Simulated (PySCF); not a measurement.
Gas-phase reaction: 2 InCl₂ + NH₃ = InCl₃.NH₃ + InCl

Computed with PySCF and rigid-rotor harmonic-oscillator thermochemistry at 1 bar. † marks an energy on the PBE0/def2-TZVP geometry and frequencies; other levels use their own. CCSD(T) freezes the core. Open shells (unrestricted): InCl₂ (multiplicity 2); the rest are closed-shell singlets. In: scalar-relativistic def2 core potential, no spin-orbit coupling. Adducts (InCl₃.NH₃) have no counterpoise correction, and HF, PBE, BLYP, B3LYP and PBE0 lack dispersion. InCl₂, InCl₃.NH₃: computed as isolated molecules; such fragments, hydroxides, amides, oligomers or adducts are transient or little studied in the gas. CCSD(T) isn't extrapolated to the basis-set limit.

| level | ΔH°(298 K), kJ |
|---|---|
| BLYP/def2-TZVP† | ___ |
| CCSD(T)/def2-SVP† | -316 |
| HF/def2-TZVP† | -235 |
| M06-2X/def2-TZVP† | ___ |
| PBE/def2-SVP | ___ |
| PBE/def2-TZVP† | ___ |
| PBE0/def2-TZVP | -276 |
| LDA/def2-TZVP† | -306 |
| ωB97X-V/def2-TZVP† | -306 |

Question: Complete the blanks.

Answer: 
- BLYP/def2-TZVP†, ΔH°(298 K), kJ: -246
- M06-2X/def2-TZVP†, ΔH°(298 K), kJ: -286
- PBE/def2-SVP, ΔH°(298 K), kJ: -284
- PBE/def2-TZVP†, ΔH°(298 K), kJ: -262
